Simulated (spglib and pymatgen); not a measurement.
# ZnSeO$_{4}$ in Cmcm

Space group Cmcm (No. 63); a = 5.488 Å, b = 8.151 Å, c = 6.512 Å, α = β = γ = 90.00°

```csv
atom,site,symmetry,x,y,z
Zn,4a,2/m..,0.0000,0.0000,0.0000
Se,4c,m2m,0.0000,0.3512,0.2500
O,8g,..m,0.2461,0.4732,0.2500
O,8f,m..,0.0000,0.2442,0.0373
```

Task: What layers does a cut along (011) meet, and what is the surface unit cell?

Result: Surface mesh 5.488 Å × 10.432 Å, angle 90.0°, area 57.25 Å². The stacking repeats (up to a lateral shift) every 2.544 Å. Layers (atoms within 0.1 Å grouped), per mesh:

| layer | height (Å) | atoms | gap to next (Å) |
|---|---|---|---|
| 1 | 0.06 | O4 | 0.33 |
| 2 | 0.38 | O4 | 0.59 |
| 3 | 0.98 | Se | 0.52 |
| 4 | 1.49 | Zn2 | 0.52 |
| 5 | 2.01 | Se | 0.59 |

Structure: Materials Project mp-754358, relaxed with DFT. Analysis: spglib and pymatgen, 0.01 Å.
